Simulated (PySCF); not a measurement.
Gas-phase reaction: SnF4 + 4 H2 → SnH4 + 4 HF

Computed with PySCF (xtb for GFN2) and rigid-rotor harmonic-oscillator thermochemistry at 1 bar. † marks an energy on the PBE0/def2-TZVP geometry and frequencies; other levels use their own. CCSD(T) freezes the core. All species are closed-shell singlets. B3LYP is the form with VWN-RPA correlation. Sn: scalar-relativistic def2 core potential, no spin-orbit coupling. CCSD(T) isn't extrapolated to the basis-set limit.

| level | ΔH°(298 K), kJ |
|---|---|
| B3LYP/def2-TZVP† | ___ |
| CCSD(T)/def2-TZVPP† | 114 |
| GFN2-xTB | 102 |
| HF/def2-TZVP† | 130 |
| M06-2X/def2-TZVP† | ___ |
| PBE/def2-TZVP† | 166 |
| r2SCAN/def2-TZVP† | 194 |
| LDA/def2-TZVP† | ___ |
| ωB97M-V/def2-TZVP† | 158 |
| ωB97X-V/def2-TZVP† | ___ |

Problem. Complete the blanks.

Solution. 
- B3LYP/def2-TZVP†, ΔH°(298 K), kJ: 165
- M06-2X/def2-TZVP†, ΔH°(298 K), kJ: 217
- LDA/def2-TZVP†, ΔH°(298 K), kJ: 113
- ωB97X-V/def2-TZVP†, ΔH°(298 K), kJ: 174
